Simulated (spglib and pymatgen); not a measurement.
Film: Ba2Y(CuO2)3, P4/mmm (No. 123), a = b = 3.8906 Å, c = 12.1230 Å, α = β = γ = 90.00°.

Substrate: MgO, Fm-3m (No. 225), a = b = c = 4.1940 Å, α = β = γ = 90.00°; face (110).

Task: Find a small coincidence cell for low-index faces of Ba2Y(CuO2)3 on MgO (110), and its misfit.

Result: Several could match; the one computed here: lattice matching after Zur and McGill, cells up to 250 Å², about 3 % in length and 1 % in angle, strain as put on the film; geometry alone, chemistry at the interface ignored.

```csv
film face,film meshes,substrate meshes,area (Å²),side 1 (Å),side 2 (Å),angle (°),strain 1 (%),strain 2 (%)
(001),16,19,236.3,12.23,19.45,83.6,-0.6,-2.0
(100),none,–,–,–,–,–,–,–
(110),3,16,199.0,11.86,16.78,90.0,-2.1,+1.6
(101),3,12,149.3,11.86,12.58,90.0,+1.6,-1.2
```

MgO: Coordinates from mp-1265 of the Materials Project (computed, not measured).

Structure: Materials Project mp-22215, relaxed with DFT. By spglib and pymatgen, symprec 0.01 Å.
